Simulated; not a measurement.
# Lattice dynamics of Pb2C (model cell, started as antifluorite)

Aim: the phonons of Pb2C (model cell, started as antifluorite) at a cell relaxed beforehand at this level. After the zone centre comes a 4×4×4 q mesh on a 12×12×12 k mesh.

Main program and level: unnamed code; DFT PBEsol, scalar-relativistic, plane waves, PAW; PAW set soft_1.

The structure was built from a prototype and need not be the compound's stable phase.

## (1) Starting point

Symmetry: Fm-3m, No. 225, cubic system. The conventional cell has a = 6.489 Å, b = 6.489 Å, c = 6.489 Å, α = 90.00°, β = 90.00°, γ = 90.00°. Nearest to C lie 8 Pb at 2.81 Å. Pb has 4 C at 2.81 Å nearest. Farther neighbours are not listed.

## (2) Modes at Γ

The cell comes from relaxations at this level that are not shown. The zone centre comes first: it holds the modes that light can see, as far as symmetry allows. No field response is asked, since the mesh shows no gap.

Input file input.yaml:

```yaml
crystal:
  lattice:
    - [0.0, 3.244667677, 3.244667677]
    - [3.244667677, 0.0, 3.244667677]
    - [3.244667677, 3.244667677, 0.0]
  atoms:
    - { symbol: C, position: [0.0, 0.0, 0.0] }
    - { symbol: Pb, position: [0.25, 0.25, 0.25] }
    - { symbol: Pb, position: [0.75, 0.75, 0.75] }
kpoints:
  mp_grid: { grid: [12, 12, 12] }
hamiltonian:
  xc: pbesol
  pseudopotentials: { kind: paw, paw: { folder: soft_1 }, xc_functional: pbe }
scf:
  occupations: { method: methfessel_paxton, width: 0.2 }
output:
  eigenvalues: true
phonons:
  method: dfpt
```

Started as:

```sh
$ dft run input.yaml --threads 4 --pin off --max-ram 10240MiB --backend cpu --events-out ev --progress --plain --runs-dir out
```

Numbers of over 12 decimals in the logs are rounded to 6 here.

Log:

```text
zone centre: on kpoints.mp_grid the ground state, and the responses unless they are solved on pairs of k-points, stand on 163 of the mesh's 1728 k-points, reduced under 8 symmetry operations, with k and −k counted as one. Each operation leaves every solved displacement unchanged or reverses it
Engine: dft, aarch64-unknown-linux-gnu
Pseudopotentials: kind: paw
Pseudopotential: C, paw, valence charge 4, recommended cutoff 420 eV (normal), soft_1/C.paw
Pseudopotential: Pb, paw, valence charge 14, recommended cutoff 420 eV (normal), soft_1/Pb.paw
Functional definition: PBEsol
  exchange = pbesol_x
  correlation = pbesol_c
Crystal: 3 atoms, lattice volume = 68.319 Å³
Basis set: ecut = 420 eV, 1363 PW (Γ), exchange–correlation on 64×64×64 points (8 copies of the dense FFT grid, shifted against one another)
Bands: 20, of which v1, the nominal top of the filled ones, is band 16 counted from 1 (15 counted from 0)
Symmetry: 48 space group operations
k-points: 163 of 1728 (irreducible under 8 space group operations, time reversal used)
Non-local potential: C, projectors of the file, l = 0: 2, l = 1: 2, l = 2: 1
Non-local potential: Pb, projectors of the file, l = 0: 2, l = 1: 2, l = 2: 2, l = 3: 1
PAW form: soft (Blöchl's): semilocal exchange-correlation on the pseudo side does not see the compensation charge
PAW frozen core: C, regenerated for the run's functional, and the local potential with it (the file was generated under x = pbe(κ = 0.804, μ = 0.219515), c = pbe(β = 0.066725))
PAW frozen core: Pb, regenerated for the run's functional, and the local potential with it (the file was generated under x = pbe(κ = 0.804, μ = 0.219515), c = pbe(β = 0.066725))
PAW one-centre angular grid: C, 110 points (default); XC on 64 Gauss nodes
PAW one-centre angular grid: Pb, 590 points (default); XC on 64 Gauss nodes
Initial density: superposition of atomic densities (chi_scale 0.1, normalization cell, long waves kept (reshape's long-wave potential 0.00 eV rms))
Initial wavefunctions: pseudopotential atomic-orbital guess
Functional: x = pbesol(κ = 0.804, μ = 0.123457), c = pbesol(β = 0.046)
SCF iter   1: F=—  HF=-23757.643578 eV  |F-HF|=—  |Δ(HF+E_count)|=         —  Δρ=5.13e-2  dr2=4.48e0  ethr=3.10e-3  ⟨swp⟩=6.0  Hψ=16084  notcnv=0
preconditioner: auto → Kerker (q_TF=auto, 2.404 Å⁻¹)  [metal: Δε(μ)=0.049 eV  Ē_g=14.590 eV  σ=0.200 eV  W_gap=0.20  n_scr=14 (ndim 8)  ℏωp=25.4 eV  f_vac=0.000  D(μ)=0.32/eV (n_scr^D=0)]
SCF iter   2: F=—  HF=-23757.125399 eV  |F-HF|=—  |Δ(HF+E_count)|=   5.18e-1  S|Δr|=    0.00e0  Δρ=2.83e-2  dr2=1.48e0  ethr=3.10e-3  ⟨swp⟩=1.9  Hψ=5037  notcnv=0
preconditioner: auto → none  [insulator: Δε(μ)=0.157 eV  Ē_g=14.755 eV  σ=0.200 eV  W_gap=0.60  n_scr=14 (ndim 8)  ℏωp=25.4 eV  f_vac=0.000  D(μ)=0.33/eV (n_scr^D=0)  ε∞_Penn≈4.0]
SCF iter   3: F=—  HF=-23756.846310 eV  |F-HF|=—  |Δ(HF+E_count)|=   2.79e-1  S|Δr|=    0.00e0  Δρ=1.81e-3  dr2=1.24e-3  ethr=3.10e-3  ⟨swp⟩=2.0  Hψ=4316  notcnv=0
SCF iter   4: F=—  HF=-23756.848373 eV  |F-HF|=—  |Δ(HF+E_count)|=   2.06e-3  S|Δr|=    0.00e0  Δρ=4.57e-4  dr2=1.09e-4  ethr=3.88e-6  ⟨swp⟩=2.2  Hψ=7020  notcnv=0
SCF iter   5: F=—  HF=-23756.848408 eV  |F-HF|=—  |Δ(HF+E_count)|=   3.44e-5  S|Δr|=    0.00e0  Δρ=1.90e-4  dr2=1.86e-5  ethr=3.39e-7  ⟨swp⟩=2.0  Hψ=5872  notcnv=0
SCF iter   6: F=—  HF=-23756.848406 eV  |F-HF|=—  |Δ(HF+E_count)|=   1.89e-6  S|Δr|=    0.00e0  Δρ=2.90e-5  dr2=3.75e-7  ethr=5.80e-8  ⟨swp⟩=2.0  Hψ=5645  notcnv=0
SCF iter   7: F=—  HF=-23756.848407 eV  |F-HF|=—  |Δ(HF+E_count)|=   9.16e-7  S|Δr|=    0.00e0  Δρ=4.91e-6  dr2=1.01e-8  ethr=1.17e-9  ⟨swp⟩=3.0  Hψ=6038  notcnv=0
SCF iter   8: F=—  HF=-23756.848407 eV  |F-HF|=—  |Δ(HF+E_count)|=  1.27e-10  S|Δr|=    0.00e0  Δρ=1.78e-7  dr2=2.43e-11  ethr=3.17e-11  ⟨swp⟩=3.0  Hψ=5997  notcnv=0
SCF iter   9: F=-23756.848407 eV  HF=-23756.848407 eV  |F-HF|=1.46e-11  |Δ(HF+E_count)|=  1.09e-11  S|Δr|=    0.00e0  Δρ=2.03e-8  dr2=3.20e-13  ethr=1.00e-12  ⟨swp⟩=6.9  Hψ=17611  notcnv=0
SCF 1 converged in 9 iterations: F = -23756.848407 eV  dr2 = 3.20e-13
  greatest PAW one-centre occupation: 0.979 electrons in one spin orbital (limit 2), on the Pb atom at site 2 (counted from 0), in its partial waves of l = 2
DFPT response loops at Γ: preconditioner auto → Kerker (q_TF=auto, 2.404 Å⁻¹) (partly filled bands, converged f_vac=0.005); β = 1.00, the filter's whole step (`scf.mixing.beta` (0.50) is not read by the response loops under this deck's `scf.mixing.preconditioner`; to damp them name `kerker` or `kerker_dos`, under which they read `scf.mixing.beta`, and type it under 1.00, their step now; both keys bind the ground state too); Broyden in place of MSR1
SCF converged after 9 iterations
Stability not checked: this state was not tested for a lower state beside it, because cold or Methfessel-Paxton smearing, or corrected tetrahedra, fill the levels in a way that the test cannot read (fill_not_monotonic; see scf.lower_state_search)
Free energy (F): -23756.848407 eV
Harris-Foulkes:  -23756.848407 eV  (|F-HF|=1.46e-11)
Internal energy: -23756.850448 eV  (E = F + TS)
E sigma→0 (E₀):  -23756.848917 eV
Entropy (-TS):   0.002041 eV (0.680 meV/atom)
Fermi energy:    10.672387 eV
--- Per-component energies (eV) ---
  E_band       = -61.525207
  E_kinetic    = 662.275745
  E_local      = -2069.174670  (includes V_loc(G=0)·N_el)
  E_nonlocal   = 640.765229
  E_hartree    = 790.941381
  E_xc         = -453.481806
  E_vxc        = -331.796380  (∫ρ·V_xc dr)
  E_paw        = -20579.646411  (= ΣΔE_a)
  E_vpaw       = -545.477879  (= ΣTr[D̂ρ^β])
  E_aug_tail   = -0.000010  (compensation charges beyond the density's cutoff)
  E_ewald      = -2748.675347
  E_core_change = 0.145441  (= ΣΔE_core)
  E_smearing   = 0.002041  (= −TS)
  E_closure    = 0.000000  (closes the sum)
  Σ components = -23756.848407   (vs F -23756.848407, Δ=0.00e0)
--- Band table (eV; the first three rows and the last of 163) ---
  k-point 0: bands = [... 12 lower, 6.1948, 9.5047, 9.5047, 9.5047, 10.3977, 10.3977, 10.3977, 15.6310]
  k-point 1: bands = [... 12 lower, 5.9121, 9.2437, 9.3353, 9.3353, 10.6142, 10.6142, 11.1189, 15.2697]
  k-point 2: bands = [... 12 lower, 5.2521, 9.0519, 9.0519, 9.3213, 11.0097, 11.0097, 12.1380, 14.8937]
  k-point 162: bands = [... 12 lower, 2.0044, 6.0769, 10.0427, 10.0427, 10.5122, 12.1116, 14.7621, 14.7621]
--- Phonons (Γ-DFPT): 2 representative perturbations + reference, on 163 of 1728 k-points (Σ response iterations 7) ---
  k mesh reduced under 8 symmetry operations, with k and −k counted as one. Each operation leaves every solved displacement unchanged or reverses it
  ASR residual: 2.640e-5 → 0.000e0 eV/Å²; symmetrization residual: 1.573e-6 eV/Å²
  ASR residual per site (eV/Å²): 2.64e-5 2.27e-5 2.27e-5
  Γ frequencies (cm⁻¹): 0.00 0.00 0.00 100.35 100.35 100.35 121.37 121.37 121.37
  non-analytic LO–TO correction: not included (Born effective charges unavailable; polar crystals: no LO–TO splitting at Γ)
```

The job ended after 17 s (4 threads of Arm Neoverse V2, shared host; peak memory 0.98 GiB).

Numbers from this step:

```yaml
volume_per_atom: 22.77 Å³
gap_on_the_k_mesh: 0 eV
sum_rule_residual_before_enforcement: 2.64e-5 eV/Å²
point_group: m-3m
highest_optical_mode_at_the_zone_centre_no_lo_to_term: 121.4 cm⁻¹
lowest_optical_zone_centre_mode: 100.3 cm⁻¹
```

Patterns of degenerate modes are one choice out of their space. Modes at Γ, with each element's share of the kinetic energy:

| mode | frequency (cm⁻¹) | symmetry | C % | Pb % |
| --- | --- | --- | --- | --- |
| 1 | 0.0 | acoustic | 3 | 97 |
| 2 | 0.0 | acoustic | 3 | 97 |
| 3 | 0.0 | acoustic | 3 | 97 |
| 4 | 100.3 | T2g | 0 | 100 |
| 5 | 100.3 | T2g | 0 | 100 |
| 6 | 100.3 | T2g | 0 | 100 |
| 7 | 121.4 | T1u | 97 | 3 |
| 8 | 121.4 | T1u | 97 | 3 |
| 9 | 121.4 | T1u | 97 | 3 |

Displacements in mode 5 (100.3 cm⁻¹), the largest set to 1:
```
C1   0.00  0.00  0.00
Pb2  0.46 -0.03  1.00
Pb3 -0.46  0.03 -1.00
```

Displacements in mode 9 (121.4 cm⁻¹), the largest set to 1:
```
C1   0.00  0.15  1.00
Pb2  0.00  0.00 -0.03
Pb3  0.00  0.00 -0.03
```

Before it was imposed, the acoustic sum rule was missed by 2.6e-5 eV/Å². Small misses are needed for a sound result but don't prove that mesh and cutoff are converged. The lowest optical mode is real, 100 cm⁻¹.

(Part 1 of 2 ends here.)

[Logs are printed without paths, hosts, clocks, repeated set-up lines and the standing remarks that a program may print on its own settings, such as how far it seeks lower states.]

[Hosts, paths, dates, database ids (printed as entryN), source tags and the programs' standing remarks are cut or masked in the printed files.]
